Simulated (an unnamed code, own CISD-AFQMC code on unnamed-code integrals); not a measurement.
H2Al2F, SMILES `[F][Al-][AlH2]` (triplet; the order of the spin states depends on the level) (charge -1, multiplicity 3). This triplet lies 0.23 eV above the relaxed singlet at the level frozen-core CCSD(T)/aug-cc-pVTZ // PBE0-D3(BJ)/def2-TZVPD (unnamed code); other levels give the other order.

Cartesian coordinates (Å):
SMILES: [F][Al-][AlH2]
```xyz
5

F      2.8209     0.5151    -0.0242
Al     1.5722    -0.6356     0.1299
Al    -0.8812    -0.0487    -0.0097
H     -1.5491     1.4124    -0.2470
H     -1.9628    -1.2432     0.1510
```
Charge -1, spin multiplicity 3.

Frozen-core energies in aug-cc-pVDZ from the unnamed code at a geometry from PBE0-D3(BJ)/def2-TZVPD; the HF reference has <S^2> = 2.02 and the T1 diagnostic is 0.022.

| level | energy (Ha) | difference from CCSDT(Q) (mHa) |
|---|---|---|
| HF | -584.51527 | 377.64 |
| MP2 | -584.84884 | 44.06 |
| CCSD | -584.88037 | 12.54 |
| CCSD(T) | -584.89066 | 2.25 |
| CCSDT | -584.89223 | 0.67 |
| phaseless AFQMC, CISD trial (own CISD-AFQMC code on the unnamed code integrals; ±0.34 mHa) | -584.89188 | 1.03 |
| CCSDT(Q) | -584.89291 | 0.00 |
